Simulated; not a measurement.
Output of an unnamed-code run (abridged):

```
WARN dft: RAYON_NUM_THREADS=1 ignored (pool sized by the plan → 1); use --threads N
Pseudopotentials: kind: paw
Pseudopotential: Mn, paw, valence charge 15
Pseudopotential: Si, paw, valence charge 4
Crystal: 8 atoms, lattice volume = 90.172 Å³
Basis set: ecut = 420 eV, 1791 PW (Γ), exchange–correlation on 60×60×60 points (8 copies of the dense FFT grid, shifted against one another)
Bands: 56, of which v1, the nominal top of the filled ones, is band 38 counted from 1 (37 counted from 0)
Symmetry: 12 space group operations
Space group: P213 (ITA 198), of the structure as read, at distance tolerance 4.5e-5 Å
Magnetic group: BNS 198.9 (UNI 1511), of the structure as read, at distance tolerance 4.5e-5 Å
k-points: 45 of 512 (time reversal used)
Initial density: superposition of atomic densities (chi_scale 0.1, normalization cell)
Starting moments: Σ|m| = 16 μB on 4 of 8 sites
Initial wavefunctions: pseudopotential atomic-orbital guess
Eigensolver: davidson
Functional: x = pbe(κ = 0.804, μ = 0.2195149727645171), c = pbe(β = 0.06672455060314922)
SCF iter   1: F=—  HF=-18147.563352 eV  |F-HF|=—  |Δ(HF+E_count)|=         —  Δρ=2.62e-1 (↑2.62e-1 ↓1.51e-1)  dr2=1.12e1  dr2_m=3.45e1  M=3.997 μB ∫|m|=4.965 μB  β_m=0.30  ethr=3.10e-3  ⟨swp⟩=7.4  Hψ=20338  notcnv=0
Mixer restart at iter 1: flushing history
all-band conjugate gradients solve this SCF's bands
preconditioner: auto → Kerker (q_TF=auto, 2.652 Å⁻¹)
spin=Collinear: Kerker preconditioning applied to the charge; magnetization (m = ρ↑ − ρ↓) channel mixes plain (no charge-response kernel on spin).
SCF iter   2: F=—  HF=-18138.858531 eV  |F-HF|=—  |Δ(HF+E_count)|=         —  Δρ=1.32e-1 (↑1.32e-1 ↓1.22e-1)  dr2=9.40e-1  dr2_m=1.31e1  M=4.721 μB ∫|m|=5.762 μB  β_m=0.30  ethr=3.10e-3  ⟨swp⟩=3.0  Hψ=10269  notcnv=0  defer=675
Mixer restart at iter 2: flushing history
SCF iter   3: F=—  HF=-18139.382964 eV  |F-HF|=—  |Δ(HF+E_count)|=   5.24e-1  Δρ=9.79e-2 (↑8.64e-2 ↓9.79e-2)  dr2=8.73e-1  dr2_m=6.85e0  M=4.599 μB ∫|m|=5.594 μB  β_m=0.65  ethr=1.24e-3  ⟨swp⟩=2.0  Hψ=6020  notcnv=0  defer=675
SCF iter   4: F=—  HF=-18142.686125 eV  |F-HF|=—  |Δ(HF+E_count)|=    3.30e0  Δρ=3.27e-2 (↑3.27e-2 ↓1.24e-2)  dr2=3.84e-1  dr2_m=3.29e-1  M=3.835 μB ∫|m|=4.517 μB  β_m=0.62  ethr=1.15e-3  ⟨swp⟩=3.0  Hψ=9944  notcnv=0  defer=675
SCF iter   5: F=—  HF=-18142.327695 eV  |F-HF|=—  |Δ(HF+E_count)|=   3.58e-1  Δρ=7.61e-3 (↑5.20e-3 ↓7.61e-3)  dr2=2.49e-1  dr2_m=2.75e-3  M=3.790 μB ∫|m|=4.422 μB  β_m=0.70  ethr=5.05e-4  ⟨swp⟩=2.2  Hψ=9724  notcnv=0  defer=672
SCF iter   6: F=—  HF=-18142.251639 eV  |F-HF|=—  |Δ(HF+E_count)|=   7.61e-2  Δρ=5.30e-3 (↑4.46e-3 ↓5.30e-3)  dr2=5.61e-2  dr2_m=5.23e-4  M=3.724 μB ∫|m|=4.273 μB  β_m=0.85  ethr=3.27e-4  ⟨swp⟩=2.1  Hψ=7345  notcnv=0  defer=672
SCF iter   7: F=—  HF=-18142.280710 eV  |F-HF|=—  |Δ(HF+E_count)|=   2.91e-2  Δρ=3.62e-3 (↑3.62e-3 ↓3.46e-3)  dr2=3.56e-2  dr2_m=2.98e-5  M=3.753 μB ∫|m|=4.303 μB  β_m=0.93  ethr=7.38e-5  ⟨swp⟩=2.0  Hψ=6303  notcnv=0  defer=672
SCF iter   8: F=—  HF=-18142.281856 eV  |F-HF|=—  |Δ(HF+E_count)|=   1.15e-3  Δρ=6.69e-4 (↑6.69e-4 ↓6.44e-4)  dr2=1.30e-3  dr2_m=2.45e-6  M=3.779 μB ∫|m|=4.335 μB  β_m=0.96  ethr=4.69e-5  ⟨swp⟩=2.0  Hψ=6939  notcnv=0  defer=680
SCF iter   9: F=—  HF=-18142.281993 eV  |F-HF|=—  |Δ(HF+E_count)|=   1.37e-4  Δρ=1.04e-4 (↑1.04e-4 ↓1.00e-4)  dr2=3.28e-5  dr2_m=5.33e-8  M=3.785 μB ∫|m|=4.342 μB  β_m=0.98  ethr=1.71e-6  ⟨swp⟩=2.0  Hψ=6387  notcnv=0  defer=680
SCF iter  10: F=—  HF=-18142.282011 eV  |F-HF|=—  |Δ(HF+E_count)|=   1.84e-5  Δρ=6.28e-6 (↑4.93e-6 ↓6.28e-6)  dr2=9.76e-8  dr2_m=4.65e-9  M=3.786 μB ∫|m|=4.343 μB  β_m=0.97  ethr=4.32e-8  ⟨swp⟩=2.0  Hψ=6615  notcnv=0  defer=680
SCF iter  11: F=-18142.282011 eV  HF=-18142.282011 eV  |F-HF|=1.81e-8  |Δ(HF+E_count)|=   2.97e-8  Δρ=2.63e-6 (↑2.63e-6 ↓2.51e-6)  dr2=2.23e-8  dr2_m=7.77e-11  M=3.786 μB ∫|m|=4.343 μB  ethr=1.28e-10  ⟨swp⟩=8.4  Hψ=22380  notcnv=0
SCF 1 converged in 11 iterations: F = -18142.282011 eV  dr2 = 2.23e-8
SCF converged after 11 iterations
Magnetization: 3.7861 μB (39.8930 up, 36.1070 down)
Absolute magnetization: 4.3437 μB (∫|ρ↑−ρ↓|, with the PAW one-centre terms)
Spin contamination: 0.0616 ħ² per cell (⟨S²⟩ above its minimum at these occupations)
Per-site moments (μB) at R_I (Å): [(0.9468610712346478, 0.9312998833960908), (0.9468610712346487, 0.9312998833960908), (0.9468610712346485, 0.9312998833960908), (0.9468610712346481, 0.931299883396091), (-0.03451162772811581, 0.9312998833960908), [...]
Free energy (F): -18142.282011 eV
Harris-Foulkes:  -18142.282011 eV  (|F-HF|=1.81e-8)
Internal energy: -18142.240528 eV  (E = F + TS)
E sigma→0 (E₀):  -18142.261269 eV
Entropy (-TS):   -0.041483 eV (-5.185 meV/atom)
Fermi energy:    16.493949 eV
--- Per-component energies (eV) ---
  E_band       = -688.456469
  E_kinetic    = 1425.233255
  E_local      = -8452.104950  (includes V_loc(G=0)·N_el)
  E_nonlocal   = 1051.827353
  E_hartree    = 3638.832075
  E_xc         = -694.440268
  E_vxc        = -794.795485  (∫ρ·V_xc dr)
  E_paw        = -7245.153144  (= ΣΔE_a)
  E_vpaw       = -1196.264505  (= ΣTr[D̂ρ^β])
  E_aug_tail   = -0.000012  (compensation charges beyond the density's cutoff)
  E_ewald      = -7866.434836
  E_smearing   = -0.041483  (= −TS)
  E_closure    = 0.000000  (closes the sum)
  Σ components = -18142.282011   (vs F -18142.282011, Δ=0.00e0)
--- Forces (eV/Å), atoms counted from 1 ---
  atom   1  Mn    -0.05390360     0.05390360    -0.05390360
  atom   2  Mn     0.05390360    -0.05390360    -0.05390360
  atom   3  Mn    -0.05390360    -0.05390360     0.05390360
  atom   4  Mn     0.05390360     0.05390360     0.05390360
  atom   5  Si     0.03402479    -0.03402479     0.03402479
  atom   6  Si    -0.03402479     0.03402479     0.03402479
  atom   7  Si     0.03402479     0.03402479    -0.03402479
  atom   8  Si    -0.03402479    -0.03402479    -0.03402479
  max |Σ_I F_I| component: 7.63e-17 eV/Å
--- Stress (GPa, compression-positive) ---
        4.883727       0.000000      -0.000000
        0.000000       4.883727      -0.000000
       -0.000000       0.000000       4.883727
  P = ⅓ Tr σ = 4.8837 GPa (48.837 kbar)
  The stress holds the Pulay correction. Without it, at fixed plane waves, as pw.x and ABINIT print it: P = 4.8351 GPa
--- Band table (eV; the first three rows and the last of 90) ---
  k-point 0 ↑: bands = ["-62.9866", "-62.9570", "-62.9570", "-62.9570", "-31.8504", "-31.8504", "-31.8504", "-31.7694", "-31.7694", "-31.7657", "-31.7657", "-31.7657", "-31.6738", "-31.6738", "-31.6738", "-31.6090", "3.4344", "8.5683", "8.5683", [...]
  k-point 1 ↑: bands = ["-62.9857", "-62.9604", "-62.9568", "-62.9548", "-31.8631", "-31.8536", "-31.8349", "-31.7755", "-31.7736", "-31.7663", "-31.7639", "-31.7550", "-31.6757", "-31.6745", "-31.6703", "-31.6114", "3.5499", "7.8595", "8.6302", [...]
  k-point 2 ↑: bands = ["-62.9832", "-62.9648", "-62.9560", "-62.9536", "-31.8716", "-31.8610", "-31.8183", "-31.7822", "-31.7802", "-31.7648", "-31.7588", "-31.7466", "-31.6769", "-31.6760", "-31.6639", "-31.6183", "3.8916", "6.9856", "8.8117", [...]
  k-point 44 ↓: bands = ["-61.8805", "-61.8805", "-61.8805", "-61.8805", "-30.8706", "-30.8706", "-30.8706", "-30.8706", "-30.6577", "-30.6577", "-30.6577", "-30.6577", "-30.5493", "-30.5493", "-30.5493", "-30.5493", "7.4538", "7.4538", "7.4538", [...]
```

The structure:

```xyz
8
Lattice="4.4843 0.0000 0.0000 0.0000 4.4843 0.0000 0.0000 0.0000 4.4843" Properties=species:S:1:pos:R:3 pbc="T T T"
Mn     1.6302     0.6119     3.8723
Mn     0.6119     3.8723     1.6302
Mn     3.8723     1.6302     0.6119
Mn     2.8540     2.8540     2.8540
Si     2.9337     3.7927     0.6916
Si     3.7927     0.6916     2.9337
Si     0.6916     2.9337     3.7927
Si     1.5506     1.5506     1.5506
```
Moments meant for the start (each program seeds them in its own way; μB, in the order of the atoms Mn Mn Mn Mn Si Si Si Si): 4.0 4.0 4.0 4.0 0.0 0.0 0.0 0.0.

Write an input that gives this output.

Other spellings and defaults could give the same log, and not every line can be read from it. The input that was run (DFT, PBE, plane waves, default PAW files):

Input for the unnamed code:
```yaml
# MnSi
crystal:
  lattice:
    - [4.484250, 0.000000, 0.000000]
    - [0.000000, 4.484250, 0.000000]
    - [0.000000, 0.000000, 4.484250]
  atoms:
    - { symbol: Mn, position: [0.363540, 0.136460, 0.863540], spin: 4.0 }
    - { symbol: Mn, position: [0.136460, 0.863540, 0.363540], spin: 4.0 }
    - { symbol: Mn, position: [0.863540, 0.363540, 0.136460], spin: 4.0 }
    - { symbol: Mn, position: [0.636460, 0.636460, 0.636460], spin: 4.0 }
    - { symbol: Si, position: [0.654220, 0.845780, 0.154220] }
    - { symbol: Si, position: [0.845780, 0.154220, 0.654220] }
    - { symbol: Si, position: [0.154220, 0.654220, 0.845780] }
    - { symbol: Si, position: [0.345780, 0.345780, 0.345780] }
basis:
  ecutwfc: 420.0
kpoints:
  mp_grid: { grid: [8, 8, 8] }
hamiltonian:
  xc: pbe
  pseudopotentials: { kind: paw }
magnetization:
  spin_polarized: true
scf:
  occupations: { method: gaussian, width: 0.136 }
output:
  forces: true
  eigenvalues: true
  stress: true
```

The starting cell comes from a database of computed structures (which also holds hypothetical and non-ambient phases and stackings), without a prior relaxation at this level. The moments shrank to a small part of their start, a low-spin state that need not be the lowest. With a pressure of about 5 GPa the cell is away from its equilibrium volume at this level. The unnamed code's pressure includes its estimate of the finite-basis (Pulay) stress.

The unnamed code is an electronic-structure program.
